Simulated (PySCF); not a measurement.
Gas-phase reaction: 2 C₂F₄ + 2 CH + 4 HF → 3 CH₂FCF₃

Energies from PySCF (xtb for GFN2), thermal terms from the rigid-rotor harmonic-oscillator model, ideal gas at 1 bar. † marks an energy on the PBE0/def2-TZVP geometry and frequencies; other levels use their own. 6-31G* has spherical d functions here. Open shells (unrestricted): CH (multiplicity 2); the rest are closed-shell singlets. GFN2 has no spin-polarisation term. Spin-orbit splitting is ignored; it lowers the true energy and changes the entropy of CH. B3LYP is the form with VWN-RPA correlation. Warning, spin contamination: CH (B3LYP/def2-TZVP†, ωB97M-V/def2-TZVP†).

GFN2-xTB gives ΔH°(298 K) = -1812 kJ.

Question: What do ωB97M-V/def2-TZVP†, B3LYP/def2-TZVP†, B3LYP/6-31G* give?

Answer: ωB97M-V/def2-TZVP†: -1546 kJ; B3LYP/def2-TZVP†: -1465 kJ; B3LYP/6-31G*: -1700 kJ. For scale, ΔH°(298 K) is -1812 kJ at this level, -1546 kJ at ωB97M-V/def2-TZVP†, and runs from -1812 to -1408 kJ over the 14 levels computed († marks an energy on the PBE0/def2-TZVP geometry).
